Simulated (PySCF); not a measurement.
Gas-phase reaction: 3 SnO2 + 3 C4H10 (isobutane) = 3 Sn(OH)2 + 4 C3H6 (propylene)

Energies from PySCF, thermal terms from the rigid-rotor harmonic-oscillator model, ideal gas at 1 bar. † marks an energy on the PBE0/def2-TZVP geometry and frequencies; other levels use their own. MP2 and CCSD(T) freeze the core. All species are closed-shell singlets. B3LYP is the form with VWN-RPA correlation. Sn: scalar-relativistic def2 core potential, no spin-orbit coupling. SnO2, Sn(OH)2: computed as isolated molecules; such fragments, hydroxides, amides, oligomers or adducts are transient or little studied in the gas. MP2 isn't extrapolated to the basis-set limit; its ΔH°(298 K) is -658.5 kJ in def2-SVP and -653.8 kJ in def2-TZVPP. CCSD(T) isn't extrapolated to the basis-set limit. The harmonic model lacks anharmonicity and excited electronic states, which grow with temperature; levels with a mode under 35 cm⁻¹ are left out. Internal rotation in C4H10 (isobutane), Sn(OH)2, C3H6 (propylene) is treated as a harmonic vibration of one conformer, which makes the entropy rough. Warning, large T1 diagnostic: SnO2 (CCSD(T)/def2-SVP†).

| level | ΔE electronic, kJ | ΔH°(298 K), kJ | ΔS°(298 K), J/K | ΔG°(600 K), kJ |
|---|---|---|---|---|
| B3LYP/def2-TZVP† | -802 | -829 | 297 | -1011 |
| BLYP/def2-TZVP† | -719 | -746 | 297 | -928 |
| CCSD(T)/def2-SVP† | -734 | -760 | 297 | -942 |
| MP2/def2-TZVPP† | -627 | -654 | 297 | -836 |
| PBE/def2-SVP | -672 | -700 | 295 | -881 |
| PBE/def2-TZVP† | -639 | -666 | 297 | -848 |
| PBE0/def2-TZVP | -745 | -772 | 297 | -953 |
| r2SCAN/def2-TZVP† | -688 | -715 | 297 | -896 |
| LDA/def2-TZVP† | -631 | -657 | 297 | -839 |
| ωB97M-V/def2-TZVP† | -816 | -843 | 297 | -1024 |
ΔH° is lowest at ωB97M-V/def2-TZVP† and highest at MP2/def2-TZVPP†. No reference value is set beside these.
